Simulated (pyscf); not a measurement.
Thermochemistry of product channels of •H₂C–CH₂–F (SMILES [CH2]CF) on the doublet surface, in eV, from CCSD(T)/def2-TZVPP + ΔMP2(QZVPP) energies (ideal gas, 1 atm, RRHO with modes under 100 cm⁻¹ raised to 100, one conformer, R ln 2 for rigid chiral ones). PySCF, gas phase, ωB97X-D3(BJ)/def2-SVP geometries. MP2 and CC: frozen core, UHF for open shells. ΔMP2 is the change of the MP2 total energy from the triple- to the quadruple-zeta basis.

| products | ΔE | ΔH(298 K) | ΔG(600 K) | ΔG(900 K) |
|---|---|---|---|---|
| H₃C–C:–F (SMILES C[C]F) [singlet] + H• (SMILES [H]) | +3.89 | +3.64 | +3.01 | +2.67 |
| •HC=CH₂ (SMILES [CH]=C) + HF (SMILES F) | +1.00 | +0.88 | +0.08 | ? |
| H₃C–CH•–F (SMILES C[CH]F) | -0.18 | -0.16 | -0.14 | ? |

### Question
Complete the blanks.

### Answer

- •HC=CH₂ (SMILES [CH]=C) + HF (SMILES F), ΔG(900 K): -0.33
- H₃C–CH•–F (SMILES C[CH]F), ΔG(900 K): -0.13

The channel to •HC=CH₂ + HF turns favourable between 298 and 1200 K (ΔG from +0.49 eV to -0.73 eV).

These are energies of the channels, which say nothing of barriers. H₃C–C:–F [singlet] lies 2.20 eV over its isomer H₂C=CH–F, and others may lie lower still (electronic energy, ωB97M-D3(BJ)). The CCSD(T) − MP2 part came from the unnamed code, without density fitting, on the same reference. A UHF reference is spin-contaminated (<S²> up to 0.96), which harms MP2 most.
